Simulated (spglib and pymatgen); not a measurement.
Simulated powder pattern, Cu Kα1, λ = 1.54056 Å (kinematic, ideal powder, no thermal factors, no anomalous dispersion; the 14 strongest lines at most, above 1 %, up to 2θ = 90°):

```tsv
2θ (°)	I/Imax (%)
34.25	13
37.73	11
38.56	64
41.95	46
45.95	100
48.05	20
48.63	67
52.42	9.3
54.15	50
73.45	11
74.82	20
78.57	17
80.58	9.7
85.37	24
```

Task: Pick the candidate that matches the pattern.
A. Fe4CoB2P, I4/mcm (No. 140), a = b = 5.3517 Å, c = 10.4641 Å, α = β = γ = 90.00°
B. YFeCo3B, P6/mmm (No. 191), a = b = 5.0347 Å, c = 6.8251 Å, α = β = 90.00°, γ = 120.00°
C. Fe4CoSiB2, I4/mcm (No. 140), a = b = 5.4755 Å, c = 10.2901 Å, α = β = γ = 90.00°
D. MnFe4B2P, I4/mcm (No. 140), a = b = 5.4991 Å, c = 10.2145 Å, α = β = γ = 90.00°

Result: A, Fe4CoB2P, I4/mcm (No. 140), a = b = 5.3517 Å, c = 10.4641 Å, α = β = γ = 90.00°

Other candidates: YFeCo3B, DFT-relaxed, Materials Project mp-1101797; MnFe4B2P, DFT-relaxed, Materials Project mp-1105388; Fe4CoSiB2, DFT-relaxed, Materials Project mp-1105487.

Structure: Materials Project mp-1105426, relaxed with DFT. (spglib and pymatgen; tolerance 0.01 Å.)
